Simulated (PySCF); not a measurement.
Gas-phase reaction: AlOH + H₂ + O₂ ⇌ Al(OH)₃

Computed with PySCF (xtb for GFN2) and rigid-rotor harmonic-oscillator thermochemistry at 1 bar. † marks an energy on the PBE0/def2-TZVP geometry and frequencies; other levels use their own. MP2 freezes the core. Open shells (unrestricted): O₂ (multiplicity 3); the rest are closed-shell singlets. GFN2 has no spin-polarisation term. B3LYP is the form with VWN-RPA correlation. Al(OH)₃: computed as isolated molecules; such fragments, hydroxides, amides, oligomers or adducts are transient or little studied in the gas. MP2 isn't extrapolated to the basis-set limit.

```json
[
 {"level": "B3LYP/def2-TZVP†", "ΔH°(298 K), kJ": "-742"},
 {"level": "GFN2-xTB", "ΔH°(298 K), kJ": "___"},
 {"level": "MP2/def2-SVP†", "ΔH°(298 K), kJ": "-767"},
 {"level": "PBE/def2-SVP", "ΔH°(298 K), kJ": "___"},
 {"level": "PBE/def2-TZVP†", "ΔH°(298 K), kJ": "___"},
 {"level": "PBE0/def2-QZVP†", "ΔH°(298 K), kJ": "___"},
 {"level": "PBE0/def2-SVP†", "ΔH°(298 K), kJ": "-726"},
 {"level": "LDA/def2-TZVP†", "ΔH°(298 K), kJ": "-808"},
 {"level": "ωB97X-V/def2-TZVP†", "ΔH°(298 K), kJ": "-765"}
]
```

**Question.** What belongs in the gaps?

**Answer.** 
- GFN2-xTB, ΔH°(298 K), kJ: -1084
- PBE/def2-SVP, ΔH°(298 K), kJ: -689
- PBE/def2-TZVP†, ΔH°(298 K), kJ: -720
- PBE0/def2-QZVP†, ΔH°(298 K), kJ: -768
